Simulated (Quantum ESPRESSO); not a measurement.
**Sr3CdO4: field gradients at the nuclei**

```xyz
8
Lattice="5.0624 0.0000 0.0000 0.0000 5.0624 0.0000 0.0000 0.0000 5.0624" Properties=species:S:1:pos:R:3 pbc="T T T"
Sr     2.5312     0.0000     2.5312
Sr     0.0000     2.5312     2.5312
Sr     2.5312     2.5312     0.0000
Cd     0.0000     0.0000     0.0000
O      2.5312     2.5312     2.5312
O      2.5312     0.0000     0.0000
O      0.0000     2.5312     0.0000
O      0.0000     0.0000     2.5312
```
The geometry is a computed Materials Project entry, not a measured one. It is Sr3CdO4 in Pm-3m; whether this form has been observed was not checked. Stability against distortions was not tested.

Convention: |Vzz| is the largest principal value, η_Q = (Vxx − Vyy)/Vzz, |C_Q| = |eQVzz/h|. Cores are frozen. Against all-electron runs on small test molecules, this scheme's |Vzz| missed by −2 to +6 % on O. Sr had no test against all-electron runs. Static lattice: thermal averaging is not included.

Quadrupole moments taken as inputs (sizes, barn, from the tables of PySCF and pymatgen): ⁸⁷Sr 0.305, ¹⁷O 0.0256.

Question: What do the calculations give at each independent site (field gradients by the PAW reconstruction of the field gradient on a scalar-relativistic PBE ground state (a modified build of Quantum ESPRESSO, JTH datasets), 22.5 Ha, k-mesh 5×5×5 through Γ)?

Answer: 
| site | site symmetry | Vzz (10²¹ V/m²) | η_Q | ∣C_Q∣ (MHz) |
|---|---|---|---|---|
| Sr (atoms 1, 2, 3) | 4/mmm | -0.30 | 0.00 | 2.21 (⁸⁷Sr) |
| Cd (atom 4) | m-3m | 0 | – | – |
| O1 (atom 5) | m-3m | 0 | – | 0 (¹⁷O) |
| O2 (atoms 6, 7, 8) | 4/mmm | 9.58 | 0.00 | 5.93 (¹⁷O) |
